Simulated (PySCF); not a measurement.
Gas-phase reaction: BHCl₂ + BH₂ + H ⇌ 2 BH₂Cl

Energies from PySCF, thermal terms from the rigid-rotor harmonic-oscillator model, ideal gas at 1 bar. S°(298 K) at PBE0/def2-TZVP differs from the NASA 1993 table for BH₂ (+14 J/mol/K); whether the harmonic model or the table's entry is off was not settled. † marks an energy on the PBE0/def2-TZVP geometry and frequencies. MP2 freezes the core. Open shells (unrestricted): BH₂ (multiplicity 2), H (multiplicity 2); the rest are closed-shell singlets. B3LYP is the form with VWN-RPA correlation. BH₂Cl: computed as isolated molecules; such fragments, hydroxides, amides, oligomers or adducts are transient or little studied in the gas. MP2 isn't extrapolated to the basis-set limit; its ΔH°(298 K) is -418.2 kJ in def2-SVP and -431.9 kJ in def2-TZVPP. The harmonic model lacks anharmonicity and excited electronic states, which grow with temperature; levels with a mode under 35 cm⁻¹ are left out.

ΔH° and ΔS° at 298 K: B3LYP/def2-TZVP† -448 kJ, -108 J/K; BLYP/def2-TZVP† -442 kJ, -108 J/K; HF/def2-TZVP† -353 kJ, -108 J/K; MP2/def2-SVP† -418 kJ, -108 J/K.

Question: With the heat capacities included, give log10 K (1 bar) at 600, 800, 1000, 1200, 1400 K from B3LYP/def2-TZVP†, BLYP/def2-TZVP†, HF/def2-TZVP†, MP2/def2-SVP†.

Answer: 
```json
[
 {"T (K)": "600", "B3LYP/def2-TZVP†": "33.1", "BLYP/def2-TZVP†": "32.6", "HF/def2-TZVP†": "24.9", "MP2/def2-SVP†": "30.5"},
 {"T (K)": "800", "B3LYP/def2-TZVP†": "23.2", "BLYP/def2-TZVP†": "22.9", "HF/def2-TZVP†": "17.1", "MP2/def2-SVP†": "21.3"},
 {"T (K)": "1000", "B3LYP/def2-TZVP†": "17.3", "BLYP/def2-TZVP†": "17.0", "HF/def2-TZVP†": "12.3", "MP2/def2-SVP†": "15.7"},
 {"T (K)": "1200", "B3LYP/def2-TZVP†": "13.3", "BLYP/def2-TZVP†": "13.0", "HF/def2-TZVP†": "9.2", "MP2/def2-SVP†": "12.0"},
 {"T (K)": "1400", "B3LYP/def2-TZVP†": "10.4", "BLYP/def2-TZVP†": "10.2", "HF/def2-TZVP†": "6.9", "MP2/def2-SVP†": "9.3"}
]
```
